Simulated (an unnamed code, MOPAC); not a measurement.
Molecule: NaH, net charge 0, singlet state. SMILES: [NaH]

Atoms: Na1, H2. Bonds: Na1-H2.

Bond lengths (Å) and angles (degrees) optimised at AM1 with MOPAC; PM6 with MOPAC; PM7 with MOPAC; MNDO with MOPAC; HF/3-21G with the unnamed code; HF/6-31G* with the unnamed code, each started from the B3LYP-D3(BJ)/def2-TZVP structure (unnamed code) of the last column. A row stands for all coordinates that are equal there. 6-31G* holds six Cartesian d functions.

| coordinate | AM1 | PM6 | PM7 | MNDO | HF/3-21G | HF/6-31G* | B3LYP-D3(BJ)/def2-TZVP |
|---|---|---|---|---|---|---|---|
| Na1-H2 | 1.887 | 1.287 | 1.510 | 1.887 | 1.926 | 1.914 | 1.882 |

Mean signed difference of all 1 bond lengths from B3LYP-D3(BJ)/def2-TZVP: AM1 0.005 Å, PM6 -0.595 Å, PM7 -0.372 Å, MNDO 0.005 Å, HF/3-21G 0.044 Å, HF/6-31G* 0.032 Å.
